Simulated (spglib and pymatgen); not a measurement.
## InH₄NCl₄: a form to analyse

A powder of InH₄NCl₄ is tetragonal.

Simulated powder pattern, Cu Kα, λ = 1.54184 Å (kinematic, ideal powder, no thermal factors, no anomalous dispersion; the 18 strongest lines at most, above 1 %, up to 2θ = 90°):

```tsv
2θ (°)	I/Imax (%)
13.59	94
20.89	100
21.07	45
28.43	36
28.83	22
32.80	16
33.93	47
35.44	19
38.83	16
40.28	23
41.50	28
42.52	9.5
46.04	16
47.91	11
49.06	15
49.73	13
53.36	11
53.58	20
```

Problem. What lattice and cell parameters give these lines?

Solution. Centring I, a = 7.1644 Å, b = 7.1644 Å, c = 15.6495 Å, α = 90.00°, β = 90.00°, γ = 90.00°. Lines: 13.59° (101), 20.89° (112), 21.07° (103), 28.43° (121)+(211), 28.83° (114), 32.80° (213)+(123), 33.93° (204), 35.44° (220), 38.83° (116), 40.28° (215)+(125), 41.50° (132)+(312), 42.52° (224), 46.04° (231)+(321), 47.91° (305), 49.06° (323)+(233), 49.73° (217)+(127), 53.36° (208), 53.58° (316)+(136). The structure behind the pattern has space group I4₁/a, origin choice 1 (No. 88); the lines alone need not fix it.

Coordinates from mp-863731 of the Materials Project (computed, not measured). (spglib and pymatgen; tolerance 0.01 Å.)
